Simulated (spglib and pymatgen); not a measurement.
SrCe2(SF2)2 structure problem

```
CELL_PARAMETERS angstrom
     -2.00597     2.00597     9.95406
      2.00597    -2.00597     9.95406
      2.00597     2.00597    -9.95406
ATOMIC_POSITIONS crystal
  Sr 0.50000 0.50000 0.00000
  Ce 0.84228 0.84228 0.00000
  Ce 0.15772 0.15772 0.00000
  S  0.30171 0.30171 0.00000
  S  0.69829 0.69829 0.00000
  F  0.92535 0.42535 0.50000
  F  0.07465 0.57465 0.50000
  F  0.42535 0.92535 0.50000
  F  0.57465 0.07465 0.50000
```

**Question.** Give the reciprocal lattice vectors (with 2π) and the volume of the Brillouin zone.

**Answer.** rows in 1/Å:
```
0.0000  1.5661  0.3156
1.5661  0.0000  0.3156
1.5661  1.5661  0.0000
```

Zone volume 1.548 Å⁻³.

**Question.** Reduce the Γ-centred 15×15×15 Monkhorst–Pack mesh by symmetry and time reversal: how many points are left?

**Answer.** 288 of 3375.

**Question.** Give a standard band path and its points in this reciprocal basis.

**Answer.** One answer among several that fit: the path of Hinuma et al. (seekpath, lattice type tI2): Γ–X, X–P, P–N, N–Γ, Γ–M, M–S, S_0–Γ, X–R, G–M.

```csv
point,k1,k2,k3
Γ,0.0000,0.0000,0.0000
X,0.0000,0.0000,0.5000
P,0.2500,0.2500,0.2500
N,0.0000,0.5000,0.0000
M,0.5000,0.5000,-0.5000
S,0.2602,0.7398,-0.2602
S_0,-0.2602,0.2602,0.2602
R,-0.0203,0.0203,0.5000
G,0.5000,0.5000,-0.0203
```

Coordinates from mp-1218416 of the Materials Project (computed, not measured). Analysis: spglib and pymatgen, 0.01 Å.
